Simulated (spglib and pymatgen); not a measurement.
```cif
data_Li4Mg8
_chemical_formula_sum 'Li4 Mg8'
_space_group_name_H-M_alt 'C2/m'
_space_group_IT_number 12
_space_group_name_Hall '-C 2y'
_cell_length_a 11.32743
_cell_length_b 3.20305
_cell_length_c 7.37705
_cell_angle_alpha 90.000
_cell_angle_beta 105.291
_cell_angle_gamma 90.000
loop_
_atom_site_label
_atom_site_type_symbol
_atom_site_symmetry_multiplicity
_atom_site_Wyckoff_symbol
_atom_site_fract_x
_atom_site_fract_y
_atom_site_fract_z
_atom_site_occupancy
Li1 Li 4 i 0.47227 0.00000 0.19528 1
Mg1 Mg 4 i 0.19175 0.00000 0.13561 1
Mg2 Mg 4 i 0.13869 0.00000 0.52887 1
```

**Question.** Describe the stacking of atomic layers parallel to (100) and the surface mesh of an ideal cut.

**Answer.** Surface mesh 3.203 Å × 7.377 Å, angle 90.0°, area 23.63 Å². The stacking repeats (up to a lateral shift) every 5.463 Å. Layers (atoms within 0.1 Å grouped), per mesh:

```json
[
 {"layer": "1", "height (Å)": "0.00", "atoms": "Mg", "gap to next (Å)": "0.58"},
 {"layer": "2", "height (Å)": "0.58", "atoms": "Mg", "gap to next (Å)": "1.21"},
 {"layer": "3", "height (Å)": "1.79", "atoms": "Li", "gap to next (Å)": "0.61"},
 {"layer": "4", "height (Å)": "2.40", "atoms": "Li", "gap to next (Å)": "1.21"},
 {"layer": "5", "height (Å)": "3.61", "atoms": "Mg", "gap to next (Å)": "0.58"},
 {"layer": "6", "height (Å)": "4.19", "atoms": "Mg", "gap to next (Å)": "1.27"}
]
```

Coordinates from mp-1094600 of the Materials Project (computed, not measured). (spglib and pymatgen; tolerance 0.01 Å.)
